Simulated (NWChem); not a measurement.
Isomers of C2H5NOSi, each optimised at B3LYP/6-31G* with NWChem, gas phase unless a solvent is named. Flexible species stand in one conformer each, which need not be the lowest. Pople sets run with spherical d functions. Relative energies count from the lowest isomer at each level and are electronic, without zero-point energy, on those geometries.

A: C[SiH2]OC#N
B: O[Si@@H]1C=NC1
C: C1=NCO[SiH2]1

```
quantity                                              A     B     C
-------------------------------------------------  ----  ----  ----
relative energy, Hartree-Fock/def2-SVP (kcal/mol)   0.0  22.1   9.5
dipole (D), B3LYP/6-31G*                           4.85  1.52  0.95
orbital gap (eV), B3LYP/6-31G*                     7.65  5.53  6.28
highest harmonic frequency (cm⁻¹), B3LYP/6-31G*    3138  3796  3149
```
